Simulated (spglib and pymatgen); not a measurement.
Na2BrCl: trigonal, a = 4.0721 Å, b = 4.0721 Å, c = 19.9744 Å, α = 90.00°, β = 90.00°, γ = 120.00°.

**Question.** Give the spacings of the planes (-1 1 0) and (3 -2 3) and the angle between them.

**Answer.** d(-1 1 0) = 3.526 Å, d(3 -2 3) = 1.307 Å, angle between normals 157.9°; both lie in the zone [3 3 -1].

**Question.** Give the spacings of the planes (322) and (2 -2 1) and the angle between them.

**Answer.** d(322) = 0.806 Å, d(2 -2 1) = 1.756 Å, angle between normals 83.1°; both lie in the zone [6 1 -10].

**Question.** Give the spacings of the planes (031) and (223) and the angle between them.

**Answer.** d(031) = 1.173 Å, d(223) = 1.006 Å, angle between normals 30.3°; both lie in the zone [7 2 -6].

The structure is the DFT-relaxed one (GGA, GGA+U or r2SCAN) of Materials Project entry mp-1221385. (spglib and pymatgen; tolerance 0.01 Å.)
